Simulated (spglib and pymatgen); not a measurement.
Space group Pmm2 (No. 25); a = 3.206 Å, b = 5.028 Å, c = 5.349 Å, α = 90.00°, β = 90.00°, γ = 90.00°

```json
[
 {"atom": "Mg", "site": "1a", "symmetry": "mm2", "x": "0.0000", "y": "0.0000", "z": "0.6693"},
 {"atom": "Mg", "site": "1b", "symmetry": "mm2", "x": "0.0000", "y": "0.5000", "z": "0.3304"},
 {"atom": "Mg", "site": "1d", "symmetry": "mm2", "x": "0.5000", "y": "0.5000", "z": "0.8332"},
 {"atom": "Cd", "site": "1c", "symmetry": "mm2", "x": "0.5000", "y": "0.0000", "z": "0.1671"}
]
```

Task: Do the factor-group analysis of the Γ-point phonons.

Result: Point group mm2, 4 atoms in the primitive cell, 12 modes. Γ = 4A1 + 4B1 + 4B2. Acoustic: A1 + B1 + B2. IR active: 3A1 + 3B1 + 3B2. Raman active: 3A1 + 3B1 + 3B2. Silent: none. (Labels as in phonopy's character tables, standard setting.)

The structure is the DFT-relaxed one (GGA, GGA+U or r2SCAN) of Materials Project entry mp-1016237. Worked out with spglib and pymatgen to 0.01 Å.
